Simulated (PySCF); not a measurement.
Gas-phase reaction: AlH₂Cl + F₂ → AlClF₂ + H₂

Energies from PySCF, thermal terms from the rigid-rotor harmonic-oscillator model, ideal gas at 1 bar. † marks an energy on the PBE0/def2-TZVP geometry and frequencies; other levels use their own. CCSD(T) freezes the core. 6-31G* has spherical d functions here. All species are closed-shell singlets. AlH₂Cl: computed as isolated molecules; such fragments, hydroxides, amides, oligomers or adducts are transient or little studied in the gas. CCSD(T) isn't extrapolated to the basis-set limit; its ΔH°(298 K) is -840.4 kJ in def2-SVP and -871.4 kJ in def2-TZVPP. The harmonic model lacks anharmonicity and excited electronic states, which grow with temperature; levels with a mode under 35 cm⁻¹ are left out.

```csv
level,"ΔE electronic, kJ","ΔH°(298 K), kJ","ΔS°(298 K), J/K","ΔG°(600 K), kJ"
BLYP/def2-TZVP†,-835,-832,-26,-818
CCSD(T)/def2-TZVPP†,-874,-871,-26,-857
HF/6-31G*,-884,-882,-27,-867
HF/def2-TZVP†,-908,-905,-26,-891
M06-2X/def2-TZVP†,-900,-897,-26,-883
PBE/def2-TZVP†,-827,-824,-26,-810
PBE0/def2-TZVP,-854,-851,-26,-837
r2SCAN/def2-TZVP†,-872,-869,-26,-855
LDA/def2-TZVP†,-850,-847,-26,-833
ωB97M-V/def2-TZVP†,-867,-864,-26,-850
ωB97X-V/def2-TZVP†,-859,-856,-26,-842
```
ΔH° is lowest at HF/def2-TZVP† and highest at PBE/def2-TZVP†. No reference value is set beside these.
